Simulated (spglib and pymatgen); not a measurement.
```
Fe7Mo6
1.0
    2.38002     1.37410     8.50780
   -2.38002     1.37410     8.50780
    0.00000    -2.74820     8.50780
Fe Mo
7 6
Cartesian
  1.18432   0.68377   6.56947
 -1.18432  -0.68377  18.95393
 -1.18432   0.68377   6.56947
  1.18432  -0.68377  18.95393
  0.00000  -1.36753   6.56947
  0.00000   1.36753  18.95393
  2.38002   1.37410   8.50780
  0.00000   0.00000   8.84521
  0.00000   0.00000  16.67818
  0.00000   0.00000   4.23408
  0.00000   0.00000  21.28932
  0.00000   0.00000  14.02008
  0.00000   0.00000  11.50332
```

Task: Give the reciprocal lattice vectors (with 2π) and the volume of the Brillouin zone.

Result: rows in 1/Å:
```
 1.3200   0.7621   0.2462
-1.3200   0.7621   0.2462
 0.0000  -1.5242   0.2462
```

Zone volume 1.486 Å⁻³.

Task: How many irreducible k-points remain of a Γ-centred 6×6×6 mesh, with time reversal?

Result: 32 of 216.

Task: Give a standard band path and its points in this reciprocal basis.

Result: Several could match; the one computed here: the path of Hinuma et al. (seekpath, lattice type hR1): Γ–T, T–H_2, H_0–L, L–Γ, Γ–S_0, S_2–F, F–Γ.

| point | k1 | k2 | k3 |
|---|---|---|---|
| Γ | 0.0000 | 0.0000 | 0.0000 |
| T | 0.5000 | 0.5000 | 0.5000 |
| H_2 | 0.8159 | 0.1841 | 0.5000 |
| H_0 | 0.5000 | -0.1841 | 0.1841 |
| L | 0.5000 | 0.0000 | 0.0000 |
| S_0 | 0.3420 | -0.3420 | 0.0000 |
| S_2 | 0.6580 | 0.0000 | 0.3420 |
| F | 0.5000 | 0.0000 | 0.5000 |

Structure: Materials Project mp-569594, relaxed with DFT. By spglib and pymatgen, symprec 0.01 Å.
